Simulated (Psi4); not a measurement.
C₂HO₂, doublet, at a GFN2-xTB geometry, atoms displaced at random by about 0.002 Å a coordinate; TPSS/6-31G run with Psi4.

Input for Psi4:
```
memory 2 GB

molecule mol {
0 2
C     0.300693    0.578016   -0.003807
C    -0.048071   -0.736371    0.012568
O     0.819034    1.614003   -0.012269
O    -1.124322   -1.328086   -0.002400
H     0.925689   -1.288567    0.038396
}

set {
  basis 6-31g
  reference uks
}

energy('tpss')
print_variables()
```

What the program printed (banner, timings and long lists left out):

```
   => Loading Basis Set <=

    Name: 6-31G
    Role: ORBITAL
    Keyword: BASIS

         ---------------------------------------------------------
                                   SCF
               by Justin Turney, Rob Parrish, Andy Simmonett
                          and Daniel G. A. Smith
                              UKS Reference
         ---------------------------------------------------------

  ==> Geometry <==

    Molecular point group: c1
    Full point group: C1

    Geometry (in Angstrom), charge = 0, multiplicity = 2:

       Center              X                  Y                   Z               Mass
    ------------   -----------------  -----------------  -----------------  -----------------
         C            0.316810486936     0.553904342379    -0.002213935272    12.000000000000
         C           -0.031953513064    -0.760482657621     0.014161064728    12.000000000000
         O            0.835151486936     1.589891342379    -0.010675935272    15.994914619570
         O           -1.108204513064    -1.352197657621    -0.000806935272    15.994914619570
         H            0.941806486936    -1.312678657621     0.039989064728     1.007825032230

  Running in c1 symmetry.

  Rotational constants: A =      3.36224  B =      0.15334  C =      0.14665 [cm^-1]
  Rotational constants: A = 100797.52044  B =   4596.95478  C =   4396.45509 [MHz]
  Nuclear repulsion =   95.000203645734402

  Charge       = 0
  Multiplicity = 2
  Electrons    = 29
  Nalpha       = 15
  Nbeta        = 14

  ==> Algorithm <==

  SCF Algorithm Type is DF.
  DIIS enabled.
  MOM disabled.
  Fractional occupation disabled.
  Guess Type is SAD.
  Energy threshold   = 1.00e-06
  Density threshold  = 1.00e-06
  Integral threshold = 1.00e-12

  ==> Primary Basis <==

  Basis Set: 6-31G
    Blend: 6-31G
    Number of shells: 22
    Number of basis functions: 38
    Number of Cartesian functions: 38
    Spherical Harmonics?: false
    Max angular momentum: 1

  ==> DFT Potential <==

   => LibXC <=

    Version 7.1.2
    S. Lehtola, C. Steigemann, M. J. T. Oliveira, and M. A. L. Marques,  SoftwareX 7, 1–5 (2018) (10.1016/j.softx.2017.11.002)

   => Composite Functional: TPSS <=

    TPSS Meta-GGA XC Functional

    J. Tao, et al., Phys. Rev. Lett., 91, 146401, 2003

    Deriv               =              1
    GGA                 =           TRUE
    Meta                =           TRUE

    Exchange Hybrid     =          FALSE
    MP2 Hybrid          =          FALSE

   => Exchange Functionals <=

    1.0000   XC_MGGA_X_TPSS

   => Correlation Functionals <=

    1.0000   XC_MGGA_C_TPSS

   => LibXC Density Thresholds  <==

    XC_MGGA_C_TPSS:  1.00E-15
    XC_MGGA_X_TPSS:  1.00E-15

   => Molecular Quadrature <=

    Radial Scheme          =       TREUTLER
    Pruning Scheme         =           NONE
    Nuclear Scheme         =       TREUTLER

    Blocking Scheme        =         OCTREE
    BS radius alpha        =              1
    Pruning alpha          =              1
    Radial Points          =             75
    Spherical Points       =            302
    Total Points           =         106657
    Total Blocks           =            868
    Max Points             =            256
    Max Functions          =             37
    Weights Tolerance      =       1.00E-15

   => Loading Basis Set <=

    Name: (6-31G AUX)
    Role: JKFIT
    Keyword: DF_BASIS_SCF

  ==> Integral Setup <==

  SCF_SUBTYPE=INCORE selected. In-core MEM_DF algorithm will be used.
  Using in-core AOs.

  ==> MemDFJK: Density-Fitted J/K Matrices <==

    J tasked:                   Yes
    K tasked:                    No
    wK tasked:                   No
    Algorithm:                 Core
    Schwarz Cutoff:           1E-12
    Mask sparsity (%):       1.5235
    Fitting Condition:        1E-10

   => Auxiliary Basis Set <=

  Basis Set: (6-31G AUX)
    Blend: CC-PVDZ-JKFIT
    Number of shells: 105
    Number of basis functions: 349
    Number of Cartesian functions: 349
    Spherical Harmonics?: false
    Max angular momentum: 3

  Minimum eigenvalue in the overlap matrix is 3.5272538961E-03.
  Reciprocal condition number of the overlap matrix is 8.4780371441E-04.
    Using symmetric orthogonalization.

  ==> Pre-Iterations <==

  SCF Guess: Superposition of Atomic Densities via on-the-fly atomic UHF (no occupation information).

   -------------------------
    Irrep   Nso     Nmo
   -------------------------
     A         38      38
   -------------------------
    Total      38      38
   -------------------------

  ==> Iterations <==

                           Total Energy        Delta E     RMS |[F,P]|

   @DF-UKS iter SAD:  -226.87425246935328   -2.26874e+02   0.00000e+00
   @DF-UKS iter   1:  -226.93912620857228   -6.48737e-02   1.73470e-02 ADIIS/DIIS
   @DF-UKS iter   2:  -223.63918706086096    3.29994e+00   5.59944e-02 ADIIS/DIIS
   @DF-UKS iter   3:  -226.94610667760736   -3.30692e+00   1.75346e-02 ADIIS/DIIS
   @DF-UKS iter   4:  -227.04899920217971   -1.02893e-01   1.13291e-02 ADIIS/DIIS
   @DF-UKS iter   5:  -227.12865457585832   -7.96554e-02   1.54189e-03 ADIIS/DIIS
   @DF-UKS iter   6:  -227.13040928943724   -1.75471e-03   3.76277e-04 ADIIS/DIIS
   @DF-UKS iter   7:  -227.13053546122251   -1.26172e-04   9.54883e-05 DIIS
   @DF-UKS iter   8:  -227.13054102384686   -5.56262e-06   5.49493e-05 DIIS
   @DF-UKS iter   9:  -227.13054350434709   -2.48050e-06   2.55127e-05 DIIS
   @DF-UKS iter  10:  -227.13054399522437   -4.90877e-07   6.65834e-06 DIIS
   @DF-UKS iter  11:  -227.13054403094614   -3.57218e-08   9.03261e-07 DIIS
  Energy and wave function converged.

  ==> Post-Iterations <==

   Electrons on quadrature grid:
      Nalpha   =   15.0000017051 ; deviation = 1.705e-06
      Nbeta    =   14.0000012823 ; deviation = 1.282e-06
      Ntotal   =   29.0000029874 ; deviation = 2.987e-06

   @Spin Contamination Metric:   3.774867902E-03
   @S^2 Expected:                7.500000000E-01
   @S^2 Observed:                7.537748679E-01
   @S   Expected:                5.000000000E-01
   @S   Observed:                5.000000000E-01

    Orbital Energies [Eh]
    ---------------------

    Alpha Occupied:

       1A    -19.029731     2A    -18.919843     3A    -10.156250
       4A    -10.108766     5A     -1.126585     6A     -1.009534
       7A     -0.736583     8A     -0.519496     9A     -0.489229
      10A     -0.471286    11A     -0.444939    12A     -0.395195
      13A     -0.374717    14A     -0.240238    15A     -0.190184

    Alpha Virtual:

      16A     -0.115685    17A      0.009477    18A      0.064361
      19A      0.138911    20A      0.264817    21A      0.330121
      22A      0.448928    23A      0.488554    24A      0.555043
      25A      0.568837    26A      0.644196    27A      0.721363
      28A      0.760333    29A      0.833728    30A      0.886303
      31A      0.898233    32A      0.932518    33A      0.960775
      34A      0.996218    35A      1.092270    36A      1.168631
      37A      1.700342    38A      1.868887

    Beta Occupied:

       1A    -19.023445     2A    -18.908754     3A    -10.150863
       4A    -10.107913     5A     -1.116779     6A     -0.992553
       7A     -0.722910     8A     -0.512655     9A     -0.483157
      10A     -0.440003    11A     -0.438120    12A     -0.384628
      13A     -0.339600    14A     -0.231215

    Beta Virtual:

      15A     -0.143358    16A     -0.106700    17A      0.043260
      18A      0.072489    19A      0.143872    20A      0.271229
      21A      0.337385    22A      0.467606    23A      0.494731
      24A      0.561447    25A      0.580004    26A      0.651455
      27A      0.729204    28A      0.769000    29A      0.835979
      30A      0.894274    31A      0.925593    32A      0.941225
      33A      0.993786    34A      1.003540    35A      1.098348
      36A      1.176696    37A      1.717521    38A      1.878126

    Final Occupation by Irrep:
              A
    DOCC [    14 ]
    SOCC [     1 ]
    NA   [    15 ]
    NB   [    14 ]

  @DF-UKS Final Energy:  -227.13054403094614

   => Energetics <=

    Nuclear Repulsion Energy =             95.0002036457344019
    One-Electron Energy =                -496.7629702476109514
    Two-Electron Energy =                 202.9978431031651382
    DFT Exchange-Correlation Energy =     -28.3656205322347539
    Empirical Dispersion Energy =           0.0000000000000000
    VV10 Nonlocal Energy =                  0.0000000000000000
    Total Energy =                       -227.1305440309461403

  UHF NO Occupations:
  HONO-2 :   13  A 1.9998251
  HONO-1 :   14  A 1.9985340
  HONO-0 :   15  A 1.0000000
  LUNO+0 :   16  A 0.0014660
  LUNO+1 :   17  A 0.0001749
  LUNO+2 :   18  A 0.0001084
  LUNO+3 :   19  A 0.0000532

Computation Completed

Properties will be evaluated at   0.000000,   0.000000,   0.000000 [a0]

Properties computed using the SCF density matrix

 Multipole Moments:

 ------------------------------------------------------------------------------------
     Multipole            Electronic (a.u.)      Nuclear  (a.u.)        Total (a.u.)
 ------------------------------------------------------------------------------------

 L = 1.  Multiply by 2.5417464519 to convert [e a0] to [Debye]
 Dipole X            :         -0.1177284            0.8816028            0.7638744
 Dipole Y            :          1.5401525           -1.2294541            0.3106985
 Dipole Z            :         -0.0263042            0.0374334            0.0111292
 Magnitude           :                                                    0.8247190

 ------------------------------------------------------------------------------------

  Variable Map:
  ----------------------------------------------------------------------------
  "CURRENT ENERGY"              =>    -227.130544030946
  "CURRENT REFERENCE ENERGY"    =>    -227.130544030946
  "DD SOLVATION ENERGY"         =>       0.000000000000
  "DFT FUNCTIONAL TOTAL ENERGY" =>    -227.130544030946
  "DFT TOTAL ENERGY"            =>    -227.130544030946
  "DFT VV10 ENERGY"             =>       0.000000000000
  "DFT XC ENERGY"               =>     -28.365620532235
  "GRID ELECTRONS ALPHA"        =>      15.000001705126
  "GRID ELECTRONS BETA"         =>      14.000001282255
  "GRID ELECTRONS TOTAL"        =>      29.000002987381
  "NUCLEAR REPULSION ENERGY"    =>      95.000203645734
  "ONE-ELECTRON ENERGY"         =>    -496.762970247611
  "PCM POLARIZATION ENERGY"     =>       0.000000000000
  "PE ENERGY"                   =>       0.000000000000
  "SCF ITERATION ENERGY"        =>    -227.130544030946
  "SCF ITERATIONS"              =>      11.000000000000
  "SCF TOTAL ENERGY"            =>    -227.130544030946
  "TWO-ELECTRON ENERGY"         =>     202.997843103165
  "XC GRID RADIAL POINTS"       =>      75.000000000000
  "XC GRID SPHERICAL POINTS"    =>     302.000000000000
  "XC GRID TOTAL POINTS"        =>  106657.000000000000

  Array Variable Map:
  ----------------------------------------------------------------------------
  "CURRENT DIPOLE"              =>       0.763874378132 ... 0.011129193398 1 by 3
  "SCF DIPOLE"                  =>       0.763874378132 ... 0.011129193398 1 by 3
  "SCF TOTAL ENERGIES"          =>    -226.874252469353 ... -227.130544030946 1 by 12
```
